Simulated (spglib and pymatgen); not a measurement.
**Cs3MnH5 structure problem**

A powder of Cs3MnH5 is tetragonal.

Simulated powder pattern, Cu Kα, λ = 1.54184 Å (kinematic, ideal powder, no thermal factors, no anomalous dispersion; the 18 strongest lines at most, above 1 %, up to 2θ = 90°):

```csv
2θ (°),I/Imax (%)
20.66,17
24.90,53
25.64,100
28.42,30
30.31,23
32.14,30
33.99,13
42.03,18
43.42,12
44.88,11
45.42,18
45.86,7.9
48.53,13
48.66,17
50.08,13
57.47,7.3
58.59,8.4
73.36,8.4
```

Q: Assign Miller indices and find the cell.

A: Centring I, a = b = 8.3399 Å, c = 12.5638 Å, α = β = γ = 90.00°. Lines: 20.66° (112), 24.90° (211), 25.64° (202), 28.42° (004), 30.31° (220), 32.14° (213), 33.99° (310), 42.03° (224), 43.42° (215), 44.88° (314), 45.42° (411), 45.86° (402), 48.53° (332), 48.66° (206), 50.08° (413), 57.47° (424), 58.59° (415), 73.36° (622). The structure behind the pattern has space group I4/mcm (No. 140); the lines alone need not fix it.

The structure is the DFT-relaxed one (GGA, GGA+U or r2SCAN) of Materials Project entry mp-643706. (spglib and pymatgen; tolerance 0.01 Å.)
